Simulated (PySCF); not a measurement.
Gas-phase reaction: SnO + 2 H₂O₂ → SnH₄ + 5 O

Method: PySCF energies (xtb for GFN2) plus ideal-gas RRHO corrections (1 bar). S°(298 K) at PBE0/def2-TZVP differs from the NASA 1993 table for H₂O₂ (-8 J/mol/K); whether the harmonic model or the table's entry is off was not settled. † marks an energy on the PBE0/def2-TZVP geometry and frequencies; other levels use their own. CCSD(T) freezes the core. Open shells (unrestricted): O (multiplicity 3, electronic degeneracy 9); the rest are closed-shell singlets. GFN2 has no spin-polarisation term. Spin-orbit splitting is ignored; it lowers the true energy and changes the entropy of O. B3LYP is the form with VWN-RPA correlation. Sn: scalar-relativistic def2 core potential, no spin-orbit coupling. No R ln 2 is added for the mirror-image form of H₂O₂. CCSD(T) isn't extrapolated to the basis-set limit; its ΔH°(298 K) is 1388.7 kJ in def2-SVP and 1536.0 kJ in def2-TZVPP. The harmonic model lacks anharmonicity and excited electronic states, which grow with temperature; levels with a mode under 35 cm⁻¹ are left out. Internal rotation in H₂O₂ is treated as a harmonic vibration of one conformer, which makes the entropy rough. Warning, large T1 diagnostic: SnO (CCSD(T)/def2-TZVPP†). Warning, point group unlike the PBE0 one: H₂O₂ (GFN2-xTB).

ΔH° and ΔS° at 298 K: B3LYP/def2-TZVP† 1599 kJ, 352 J/K; CCSD(T)/def2-TZVPP† 1536 kJ, 352 J/K; GFN2-xTB 3484 kJ, 344 J/K; HF/def2-TZVP† 411 kJ, 352 J/K; M06-2X/def2-TZVP† 1609 kJ, 352 J/K.

Question: With the heat capacities included, give log10 K (1 bar) at 800, 1000, 1400, 2000, 2500 K from B3LYP/def2-TZVP†, CCSD(T)/def2-TZVPP†, GFN2-xTB, HF/def2-TZVP†, M06-2X/def2-TZVP†.

Answer: 
```tsv
T (K)	B3LYP/def2-TZVP†	CCSD(T)/def2-TZVPP†	GFN2-xTB	HF/def2-TZVP†	M06-2X/def2-TZVP†
800	-85.3	-81.2	-208.8	-7.8	-86.0
1000	-64.2	-60.9	-163.1	-2.1	-64.7
1400	-39.8	-37.5	-110.7	4.5	-40.2
2000	-21.5	-19.8	-71.2	9.5	-21.7
2500	-12.8	-11.5	-52.8	12.0	-13.0
```
